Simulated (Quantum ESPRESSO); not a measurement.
Quantum ESPRESSO 7.5, DFT, PBE, plane waves, SSSP 1.1.2 efficiency PBE: zinc-blende GaAs, atoms displaced (Ga4As4), 8 atoms. Basis and mesh were picked for this test and aren't claimed converged.

```
Property                                                Value
----------------------------  -------------------------------
cell                          5.65, 5.65, 5.65 Å; 90, 90, 90°
distance to the nearest atom                   2.37 to 2.48 Å
task                                                      scf
k mesh                                                  3×3×3
ecutwfc                                                 45 Ry
ecutrho                                                360 Ry
occupations                                          smearing
smearing                                             gaussian
degauss                                              0.005 Ry
conv_thr                                             8e-09 Ry
tprnfor                                                  true
tstress                                                 false
k-point pools (-nk)                                         8
diagonalization                               david (default)
mixing_ndim                                       8 (default)
k-points computed                                          14
bands                                                      43
electrons                                                  72
G-vectors of the density                               140329
FFT grid                                             72×72×72
```

Settings of this run: mixing_mode = TF, mixing_beta = 0.2; 24 ranks.

```
SCF iteration  band solver's avg # of iterations (first pass)  estimated scf accuracy (Ry)
-------------  ----------------------------------------------  ---------------------------
1                                                         2.8                   0.20393928
2                                                         1.0                   0.14495957
3                                                         2.0                   0.01698178
4                                                         6.3                   0.00596621
5                                                         6.9                   0.00249523
6                                                         7.4                   0.00072090
7                                                         4.6                   0.00015957
8                                                         6.0                   0.00009264
9                                                         5.2                   0.00006802
10                                                        1.5                   0.00009382
11                                                        1.2                   0.00002443
12                                                        4.1                   0.00000094
13                                                       12.4                   0.00000308
14                                                        6.0                   0.00000905
15                                                        2.0                   0.00000917
16                                                        2.0                   0.00000593
17                                                        1.7                   0.00000403
18                                                        3.2                   0.00000197
19                                                        1.3                   0.00000164
20                                                        1.0                   0.00000153
21                                                        1.1                   0.00000118
22                                                        6.3                   0.00000034
23                                                        3.9                   0.00000008
24                                                        4.8                   0.00000013
25                                                        3.6                   0.00000005
26                                                        4.6                   0.00000001
27                                                        5.8                      3.7E-09
```

It converged after 27 SCF iterations.

Problem. The cycle is slow. Which setting should be changed?

Solution. Several could match; the one computed here: mixing_beta = 1 (13 SCF iterations), all else kept; the first takes 5.9 s against 9.3 s on an otherwise empty node (AMD EPYC (Zen 5)). The other changes of this size gave: mixing_mode = plain (18); mixing_beta = 0.7 (18); mixing_beta = 0.4 (19); mixing_mode = local-TF (23); mixing_beta = 0.1 (38). The first change moves the result by: energy equal as printed, forces (largest component) 0.92 meV/Å.
